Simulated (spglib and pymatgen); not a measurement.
This cell was written in a non-standard basis with a shifted origin.

```cif
data_F3MoNa3O3
_chemical_formula_sum 'F3 Mo1 Na3 O3'
_space_group_name_H-M_alt 'P 1'
_space_group_IT_number 1
_cell_length_a 10.19090
_cell_length_b 8.04377
_cell_length_c 10.19090
_cell_angle_alpha 116.387
_cell_angle_beta 31.702
_cell_angle_gamma 145.335
loop_
_space_group_symop_operation_xyz
  'x, y, z'
loop_
_atom_site_label
_atom_site_type_symbol
_atom_site_fract_x
_atom_site_fract_y
_atom_site_fract_z
_atom_site_occupancy
F1 F 0.41179 0.04045 0.11884 1
F2 F 0.10936 0.96901 0.88555 1
F3 F 0.26661 0.43099 0.95929 1
Mo1 Mo 0.38792 0.37615 0.65456 1
Na1 Na 0.84273 0.10356 0.65456 1
Na2 Na 0.83952 0.60195 0.65456 1
Na3 Na 0.40732 0.88585 0.65456 1
O1 O 0.41620 0.71597 0.22054 1
O2 O 0.76550 0.84793 0.43722 1
O3 O 0.67946 0.41325 0.30592 1
```

**Question.** Determine the space group and list the independent atoms.

**Answer.** Trigonal, point group 3, Pearson symbol hR10; the primitive cell holds 10 atoms. Sites, in one of the equivalent choices of origin:

Space group R3, hexagonal axes (No. 146); a = b = 5.5669 Å, c = 14.5062 Å, α = β = 90.00°, γ = 120.00°

```
atom  site  symmetry       x       y       z
----  ----  --------  ------  ------  ------
Na      3a        3.  0.0000  0.0000  0.7740
Na      3a        3.  0.0000  0.0000  0.4901
Na      3a        3.  0.0000  0.0000  0.2724
Mo      3a        3.  0.0000  0.0000  0.9998
O       9b         1  0.0438  0.3049  0.0502
F       9b         1  0.6421  0.0532  0.2291
```

Structure: Materials Project mp-18753, relaxed with DFT. (spglib and pymatgen; tolerance 0.01 Å.)
